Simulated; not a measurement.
Band structure of Be5Pt (P1, 6 atoms in the cell).

```
Be5Pt
1.0
    0.00000     2.98130     2.98130
    2.98130     0.00000     2.98130
    2.98130     2.98130     0.00000
Be Pt
5 1
Direct
  0.25693   0.26616   0.24625
  0.63690   0.61105   0.12134
  0.60390   0.12570   0.62981
  0.61243   0.62373   0.64228
  0.12997   0.63446   0.61194
  0.00987   0.98889   0.99839
```

Computed with PBEsol, default PAW files made with PBE (plane waves).

Settings: basis.ecutwfc = 420 eV; kpoints.mp_grid.grid = 5 5 5; hamiltonian.xc = pbesol; hamiltonian.pseudopotentials = {kind: paw} (the program's default PAW files); scf.occupations.method = fermi_dirac; scf.occupations.width = 0.136 eV; kpoints.band_path.npoints = 8.

The starting cell comes from a database of computed structures (which also holds hypothetical and non-ambient phases and stackings), without a prior relaxation at this level. Its atoms were displaced at random from the sites of space group no. 216. Spin-orbit coupling is off. Spin polarisation is off.

Levels in eV from the Fermi level, bands 11 to 18:
```tsv
point	11	12	13	14	15	16	17	18
Γ	-3.95	-0.39	-0.36	-0.11	2.51	3.11	3.25	3.38
X	-4.33	-4.20	-4.08	-1.96	0.20	5.01	5.97	6.19
W	-4.24	-4.14	-3.17	-0.59	0.25	3.47	3.94	6.42
K	-3.97	-3.70	-3.07	-1.64	0.70	3.89	4.39	6.41
L	-4.55	-3.01	-1.87	-1.60	2.41	2.62	3.30	5.36
U	-4.01	-3.69	-3.04	-1.65	0.77	3.84	4.41	6.39
```

Keys are those of the program.
